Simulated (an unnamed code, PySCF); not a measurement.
The scaffold SiH2(OH)-X carries different groups X. All species are isolated molecules in the gas phase. One relaxed conformer stands for each flexible species; it need not be the lowest. Strings in code marks are SMILES.

Quantity: vertical ionisation energy (energy after one electron is removed minus that of the parent at the parent's geometry), in eV.

Level 1: frozen-core CCSD(T)/def2-TZVPP // PBE0-D4/def2-TZVP (unnamed code)
Level 2: PBE-D3(BJ)/def2-TZVP // PBE0-D4/def2-TZVP (PySCF)
Level 3: B3LYP/6-31G* // PBE0-D4/def2-TZVP (PySCF)
Level 4: minus the HOMO energy of HF/6-31G* // PBE0-D4/def2-TZVP (PySCF)

```tsv
species	level 1	level 2	level 3	level 4
`O[SiH2][SiH3]` (H–O–Si–Si torsion 59°)	10.14	9.64	9.83	10.67
`O[SiH2]F` (H–O–Si–F torsion 72°)	12.34	11.41	11.74	12.97
`CS[SiH2]O` (C–S–Si–O torsion 152°, S–Si–O–H torsion -50°)	9.25	8.96	9.12	9.76
`CN[SiH2]O` (C–N–Si–O torsion 83°, N–Si–O–H torsion -73°)	9.32	9.00	9.01	10.30
`CO[SiH2]O` (C–O–Si–O torsion -164°, O–Si–O–H torsion 56°)	10.81	9.89	10.19	11.84
`O[SiH2]S` (H–O–Si–S torsion -52°, O–Si–S–H torsion -65°)	10.08	9.80	9.99	10.52
`O[SiH2][AlH2]`	9.47	9.02	9.20	9.83
`B[SiH2]O`	10.46	9.87	10.06	11.04
```
